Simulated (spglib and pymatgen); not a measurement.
Total pair distribution g(r) of the ideal crystal, all pairs weighted alike, broadened by a Gaussian of σ = 0.08 Å:

(r (Å), g(r)): (1.6, 0.00); (1.7, 0.01); (1.8, 0.24); (1.9, 1.42); (2.0, 2.01); (2.1, 0.85); (2.2, 0.37); (2.3, 0.20); (2.4, 0.20); (2.5, 0.24); (2.6, 0.49); (2.7, 2.21); (2.8, 3.39); (2.9, 2.21); (3.0, 0.93); (3.1, 0.33); (3.2, 0.42); (3.3, 1.08); (3.4, 1.37); (3.5, 1.31); (3.6, 0.90); (3.7, 0.66); (3.8, 1.09); (3.9, 2.40); (4.0, 1.65); (4.1, 0.55); (4.2, 0.18); (4.3, 0.70); (4.4, 1.33); (4.5, 0.83); (4.6, 0.52); (4.7, 0.72); (4.8, 1.04); (4.9, 0.93); (5.0, 0.84); (5.1, 1.08); (5.2, 1.35); (5.3, 1.15); (5.4, 0.77); (5.5, 1.37); (5.6, 1.41); (5.7, 0.81); (5.8, 0.55); (5.9, 0.67); (6.0, 0.58)

Problem. To which candidate does the pair distribution belong?
A. Ba2TlCuHgO5, I4mm (No. 107), a = b = 3.9105 Å, c = 24.0548 Å, α = β = γ = 90.00°
B. Ba2Ca3Tl2(CuO3)4, I4/mmm (No. 139), a = b = 3.8812 Å, c = 43.2504 Å, α = β = γ = 90.00°
C. Ba2Ca3Tl2(CuO3)4, I4/mmm (No. 139), a = b = 3.9153 Å, c = 43.8125 Å, α = β = γ = 90.00°

Solution. A, Ba2TlCuHgO5, I4mm (No. 107), a = b = 3.9105 Å, c = 24.0548 Å, α = β = γ = 90.00°

Other candidates: Ba2Ca3Tl2(CuO3)4, DFT-relaxed, Materials Project mp-556733; Ba2Ca3Tl2(CuO3)4, DFT-relaxed, Materials Project mp-556574.

Coordinates from mp-619126 of the Materials Project (computed, not measured). (spglib and pymatgen; tolerance 0.01 Å.)
